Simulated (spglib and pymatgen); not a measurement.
```xyz
28
Lattice="-4.3349 4.3349 6.2326 4.3349 -4.3349 6.2326 4.3349 4.3349 -6.2326" Properties=species:S:1:pos:R:3 pbc="T T T"
Eu     0.0000     0.0000     9.3490
Eu     0.0000     0.0000     3.1163
Cu     3.3964     0.9385     4.0654
Cu     0.9385     3.3964     2.1672
Cu    -0.9385     3.3964     4.0654
Cu     5.2734     0.9385     2.1672
Cu     5.2734    -0.9385     4.0654
Cu    -0.9385     5.2734     2.1672
Cu     0.9385     5.2734     4.0654
Cu     3.3964    -0.9385     2.1672
Cu     6.9250     0.4761     0.0000
Cu    -2.5901     3.8588     6.2326
Cu     3.8588     2.5901     6.2326
Cu     0.4761     1.7448     0.0000
Cu     2.5901     3.8588     0.0000
Cu     1.7448     0.4761     6.2326
Cu    -0.4761     1.7448     6.2326
Cu     4.8111     2.5901     0.0000
Cu     4.3349     0.0000     0.0000
Cu     0.0000     4.3349     0.0000
Sn     1.6087     2.7262     4.6558
Sn     2.7262     1.6087     1.5769
Sn     1.6087     5.9436    -1.5769
Sn     2.7262    -1.6087     7.8095
Sn     2.7262     1.6087    -1.5769
Sn     1.6087     2.7262     7.8095
Sn     2.7262    -1.6087     4.6558
Sn     1.6087     5.9436     1.5769
```

Q: Find the space group, the conventional cell and the occupied Wyckoff positions.

A: Tetragonal, point group 4/mmm, Pearson symbol tI56; the primitive cell holds 28 atoms. Sites, in one of the equivalent choices of origin:

Space group I4/mcm (No. 140); a = b = 8.6698 Å, c = 12.4653 Å, α = β = γ = 90.00°

```
atom  site  symmetry       x       y       z
----  ----  --------  ------  ------  ------
Eu      4a       422  0.0000  0.0000  0.2500
Cu     16l       ..m  0.1082  0.3918  0.1739
Cu     16k       m..  0.0549  0.2012  0.0000
Cu      4d      m.mm  0.0000  0.5000  0.0000
Sn     16l       ..m  0.3145  0.1855  0.1265
```

The structure is the DFT-relaxed one (GGA, GGA+U or r2SCAN) of Materials Project entry mp-568497. (spglib and pymatgen; tolerance 0.01 Å.)
